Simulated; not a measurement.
## Refining one setting for a (101) slab of WC (cut from a parent of space group no. 187; 8 atoms in the cell)

```yaml
crystal:
  lattice:
    - [2.91659, 0.00000, 0.00000]
    - [-1.45829, 3.80030, 0.00000]
    - [0.00000, 0.00000, 15.97610]
  atoms:
    - { symbol: W, position: [0.23143, 0.12863, 0.31334] }
    - { symbol: W, position: [0.51389, 0.69344, 0.43098] }
    - { symbol: W, position: [0.78897, 0.24771, 0.55094] }
    - { symbol: W, position: [0.08484, 0.79922, 0.66705] }
    - { symbol: C, position: [0.93704, 0.55234, 0.33397] }
    - { symbol: C, position: [0.22307, 0.11624, 0.44978] }
    - { symbol: C, position: [0.50588, 0.67524, 0.56612] }
    - { symbol: C, position: [0.79661, 0.23520, 0.68782] }
```

Method: PBE, PAW files (plane waves).

The starting cell comes from a database of computed structures (which also holds hypothetical and non-ambient phases and stackings), without a prior relaxation at this level. The slab is cut from that crystal, and its faces are unrelaxed. Its atoms were displaced at random. Spin polarisation is off. In the base run, forces exceed 1 eV/Å.

Held fixed: kpoints.mp_grid.grid = 10 7 1; hamiltonian.xc = pbe; hamiltonian.pseudopotentials = {kind: paw} (the program's default PAW files); scf.occupations.method = fermi_dirac; scf.occupations.width = 0.136 eV.

One setting was refined from run 1 to run 12; energies are per atom, relative to the last run.

| run | ΔF (meV/atom) | largest force (eV/Å) | plane waves | iterations | rough core time (s) |
|---|---|---|---|---|---|
| 1 | 4633.1 | 2.140 | 887 | 10 | 10 |
| 2 | 1309.1 | 1.673 | 1215 | 11 | 20 |
| 3 | 349.7 | 1.637 | 1603 | 11 | 20 |
| 4 | 76.5 | 1.583 | 2007 | 11 | 20 |
| 5 | 21.3 | 1.595 | 2481 | 11 | 30 |
| 6 | 5.8 | 1.600 | 3019 | 11 | 30 |
| 7 | 1.79 | 1.602 | 3453 | 11 | 20 |
| 8 | 0.53 | 1.604 | 4353 | 11 | 40 |
| 9 | 0.35 | 1.604 | 5139 | 11 | 50 |
| 10 | 0.13 | 1.604 | 6359 | 11 | 60 |
| 11 | 0.06 | 1.604 | 8001 | 11 | 70 |
| 12 | 0.00 | 1.604 | 9769 | 11 | 80 |

**Question.** Which keyword was swept?

**Answer.** This is not unique; one that fits is basis.ecutwfc, over 170 eV, 210 eV, 250 eV, 295 eV, 335 eV, 380 eV, 420 eV, 485 eV, 545 eV, 630 eV, 735 eV, 840 eV.

Keys are those of the program.
